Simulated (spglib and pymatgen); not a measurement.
```cif
data_F24K8Zr4
_chemical_formula_sum 'K8 Zr4 F24'
_space_group_name_H-M_alt 'Cmcm'
_space_group_IT_number 63
_space_group_name_Hall '-C 2c 2'
_cell_length_a 6.56016
_cell_length_b 11.41051
_cell_length_c 6.88267
_cell_angle_alpha 90.000
_cell_angle_beta 90.000
_cell_angle_gamma 90.000
loop_
_atom_site_label
_atom_site_type_symbol
_atom_site_symmetry_multiplicity
_atom_site_Wyckoff_symbol
_atom_site_fract_x
_atom_site_fract_y
_atom_site_fract_z
_atom_site_occupancy
K1 K 8 f 0.00000 0.34470 0.00007 1
Zr1 Zr 4 c 0.00000 0.05170 0.75000 1
F1 F 8 f 0.00000 0.10071 0.04760 1
F2 F 8 g 0.30888 0.30038 0.25000 1
F3 F 8 g 0.29358 0.00913 0.25000 1
```

Compute the powder pattern for Cu Kα radiation (λ = 1.54184 Å).

Simulated powder pattern, Cu Kα, λ = 1.54184 Å (kinematic, ideal powder, no thermal factors, no anomalous dispersion; the 30 strongest lines at most, above 1 %, up to 2θ = 90°):

```json
[
 {"2θ (°)": "15.53", "d (Å)": "5.705", "I/Imax (%)": "44", "hkl": "(020)"},
 {"2θ (°)": "15.58", "d (Å)": "5.687", "I/Imax (%)": "100", "hkl": "(110)"},
 {"2θ (°)": "20.22", "d (Å)": "4.392", "I/Imax (%)": "50", "hkl": "(021)"},
 {"2θ (°)": "20.26", "d (Å)": "4.384", "I/Imax (%)": "33", "hkl": "(111)"},
 {"2θ (°)": "27.10", "d (Å)": "3.290", "I/Imax (%)": "55", "hkl": "(130)"},
 {"2θ (°)": "27.19", "d (Å)": "3.280", "I/Imax (%)": "66", "hkl": "(200)"},
 {"2θ (°)": "30.10", "d (Å)": "2.969", "I/Imax (%)": "30", "hkl": "(131)"},
 {"2θ (°)": "30.33", "d (Å)": "2.947", "I/Imax (%)": "45", "hkl": "(022)"},
 {"2θ (°)": "30.36", "d (Å)": "2.944", "I/Imax (%)": "87", "hkl": "(112)"},
 {"2θ (°)": "37.89", "d (Å)": "2.374", "I/Imax (%)": "16", "hkl": "(202)"},
 {"2θ (°)": "41.10", "d (Å)": "2.196", "I/Imax (%)": "46", "hkl": "(042)"},
 {"2θ (°)": "41.18", "d (Å)": "2.192", "I/Imax (%)": "26", "hkl": "(222)"},
 {"2θ (°)": "41.97", "d (Å)": "2.152", "I/Imax (%)": "19", "hkl": "(240)"},
 {"2θ (°)": "42.07", "d (Å)": "2.148", "I/Imax (%)": "15", "hkl": "(310)"},
 {"2θ (°)": "42.47", "d (Å)": "2.129", "I/Imax (%)": "18", "hkl": "(023)"},
 {"2θ (°)": "44.02", "d (Å)": "2.057", "I/Imax (%)": "28", "hkl": "(151)"},
 {"2θ (°)": "44.08", "d (Å)": "2.054", "I/Imax (%)": "42", "hkl": "(241)"},
 {"2θ (°)": "47.99", "d (Å)": "1.896", "I/Imax (%)": "34", "hkl": "(330)"},
 {"2θ (°)": "48.36", "d (Å)": "1.882", "I/Imax (%)": "22", "hkl": "(133)"},
 {"2θ (°)": "49.74", "d (Å)": "1.833", "I/Imax (%)": "14", "hkl": "(061)"},
 {"2θ (°)": "49.90", "d (Å)": "1.828", "I/Imax (%)": "14", "hkl": "(331)"},
 {"2θ (°)": "50.06", "d (Å)": "1.822", "I/Imax (%)": "32", "hkl": "(312)"},
 {"2θ (°)": "53.24", "d (Å)": "1.721", "I/Imax (%)": "27", "hkl": "(004)"},
 {"2θ (°)": "56.08", "d (Å)": "1.640", "I/Imax (%)": "18", "hkl": "(400)"},
 {"2θ (°)": "58.33", "d (Å)": "1.582", "I/Imax (%)": "15", "hkl": "(170)"},
 {"2θ (°)": "58.83", "d (Å)": "1.570", "I/Imax (%)": "23", "hkl": "(243)"},
 {"2θ (°)": "62.58", "d (Å)": "1.484", "I/Imax (%)": "14", "hkl": "(262)"},
 {"2θ (°)": "63.68", "d (Å)": "1.461", "I/Imax (%)": "13", "hkl": "(333)"},
 {"2θ (°)": "74.47", "d (Å)": "1.274", "I/Imax (%)": "17", "hkl": "(334)"},
 {"2θ (°)": "82.38", "d (Å)": "1.171", "I/Imax (%)": "14", "hkl": "(192)"}
]
```

Coordinates from mp-13596 of the Materials Project (computed, not measured). Worked out with spglib and pymatgen to 0.01 Å.
